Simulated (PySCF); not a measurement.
Mg4, neutral, multiplicity 1. Atoms are numbered in the order given.

```xyz
4

Mg     1.0901     1.0901     1.0901
Mg    -1.0901     1.0901    -1.0901
Mg    -1.0901    -1.0901     1.0901
Mg     1.0901    -1.0901    -1.0901
```

The structure is a stationary point at PBE0-D3(BJ)/def2-TZVP.

The numbers are results of TDA-ωB97X/def2-SVPD in PySCF, not measurements.

Vertical excitations; the highest root listed may be one member of a degenerate set.  State labels are in the subgroup D2.

```json
[
 {"state": "S1", "symmetry": "B1", "energy (eV)": "2.43", "λ (nm)": "510", "f": "0.112", "main pairs": "HOMO−2→LUMO (degenerate set)"},
 {"state": "S2", "symmetry": "B3", "energy (eV)": "2.43", "λ (nm)": "510", "f": "0.112", "main pairs": "HOMO→LUMO (degenerate set)"},
 {"state": "S3", "symmetry": "B2", "energy (eV)": "2.43", "λ (nm)": "510", "f": "0.112", "main pairs": "HOMO−1→LUMO (degenerate set)"},
 {"state": "S4", "symmetry": "B3", "energy (eV)": "2.87", "λ (nm)": "431", "f": "0.000", "main pairs": "HOMO−1→LUMO+1, HOMO−2→LUMO+2 (degenerate set)"},
 {"state": "S5", "symmetry": "B2", "energy (eV)": "2.87", "λ (nm)": "431", "f": "0.000", "main pairs": "HOMO→LUMO+1, HOMO−2→LUMO+3 (degenerate set)"},
 {"state": "S6", "symmetry": "B1", "energy (eV)": "2.87", "λ (nm)": "431", "f": "0.000", "main pairs": "HOMO−1→LUMO+3, HOMO→LUMO+2 (degenerate set)"},
 {"state": "S7", "symmetry": "A", "energy (eV)": "3.00", "λ (nm)": "414", "f": "0.000", "main pairs": "HOMO−2→LUMO+1, HOMO−1→LUMO+2 (degenerate set)"},
 {"state": "S8", "symmetry": "A", "energy (eV)": "3.00", "λ (nm)": "414", "f": "0.000", "main pairs": "HOMO→LUMO+3, HOMO−1→LUMO+2 (degenerate set)"},
 {"state": "S9", "symmetry": "B2", "energy (eV)": "3.10", "λ (nm)": "400", "f": "0.000", "main pairs": "HOMO−1→LUMO+5, HOMO−1→LUMO+4 (degenerate set)"},
 {"state": "S10", "symmetry": "B1", "energy (eV)": "3.10", "λ (nm)": "400", "f": "0.000", "main pairs": "HOMO−2→LUMO+4 (degenerate set)"},
 {"state": "T1", "symmetry": "B2", "energy (eV)": "1.81", "λ (nm)": "685", "f": "0", "main pairs": "HOMO−1→LUMO (degenerate set)"},
 {"state": "T2", "symmetry": "B1", "energy (eV)": "1.81", "λ (nm)": "685", "f": "0", "main pairs": "HOMO−2→LUMO (degenerate set)"},
 {"state": "T3", "symmetry": "B3", "energy (eV)": "1.81", "λ (nm)": "685", "f": "0", "main pairs": "HOMO→LUMO (degenerate set)"},
 {"state": "T4", "symmetry": "A", "energy (eV)": "2.20", "λ (nm)": "565", "f": "0", "main pairs": "HOMO−2→LUMO+1 30 %, HOMO→LUMO+3 30 %, HOMO−1→LUMO+2 30 %"}
]
```
Triplets are in the Tamm–Dancoff approximation.
